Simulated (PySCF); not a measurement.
Gas-phase reaction: GeH4 + 2 C3H8 → GeH2 + 3 C2H6

Computed with PySCF and rigid-rotor harmonic-oscillator thermochemistry at 1 bar. † marks an energy on the PBE0/def2-TZVP geometry and frequencies; other levels use their own. 6-31G* has spherical d functions here. All species are closed-shell singlets. B3LYP is the form with VWN-RPA correlation. Ge: all electrons, no relativistic terms. GeH2: computed as isolated molecules; such fragments, hydroxides, amides, oligomers or adducts are transient or little studied in the gas. The harmonic model lacks anharmonicity and excited electronic states, which grow with temperature; levels with a mode under 35 cm⁻¹ are left out. Internal rotation in C3H8, C2H6 is treated as a harmonic vibration of one conformer, which makes the entropy rough.

ΔH° and ΔS° at 298 K: B3LYP/6-31G* 98 kJ, 149 J/K; M06-2X/def2-TZVP† 121 kJ, 149 J/K; PBE/def2-SVP 132 kJ, 149 J/K; PBE0/def2-QZVP† 130 kJ, 149 J/K; PBE0/def2-SVP† 141 kJ, 149 J/K; PBE0/def2-TZVP 131 kJ, 149 J/K.

Question: With the heat capacities included, give log10 K (1 bar) at 1000, 1200, 1400, 1800, 2500 K from B3LYP/6-31G*, M06-2X/def2-TZVP†, PBE/def2-SVP, PBE0/def2-QZVP†, PBE0/def2-SVP†, PBE0/def2-TZVP.

Answer: 
```json
[
 {"T (K)": "1000", "B3LYP/6-31G*": "2.5", "M06-2X/def2-TZVP†": "1.3", "PBE/def2-SVP": "0.7", "PBE0/def2-QZVP†": "0.8", "PBE0/def2-SVP†": "0.2", "PBE0/def2-TZVP": "0.7"},
 {"T (K)": "1200", "B3LYP/6-31G*": "3.2", "M06-2X/def2-TZVP†": "2.2", "PBE/def2-SVP": "1.7", "PBE0/def2-QZVP†": "1.8", "PBE0/def2-SVP†": "1.3", "PBE0/def2-TZVP": "1.8"},
 {"T (K)": "1400", "B3LYP/6-31G*": "3.7", "M06-2X/def2-TZVP†": "2.9", "PBE/def2-SVP": "2.4", "PBE0/def2-QZVP†": "2.5", "PBE0/def2-SVP†": "2.1", "PBE0/def2-TZVP": "2.5"},
 {"T (K)": "1800", "B3LYP/6-31G*": "4.3", "M06-2X/def2-TZVP†": "3.7", "PBE/def2-SVP": "3.4", "PBE0/def2-QZVP†": "3.4", "PBE0/def2-SVP†": "3.1", "PBE0/def2-TZVP": "3.4"},
 {"T (K)": "2500", "B3LYP/6-31G*": "4.9", "M06-2X/def2-TZVP†": "4.4", "PBE/def2-SVP": "4.2", "PBE0/def2-QZVP†": "4.2", "PBE0/def2-SVP†": "4.0", "PBE0/def2-TZVP": "4.2"}
]
```
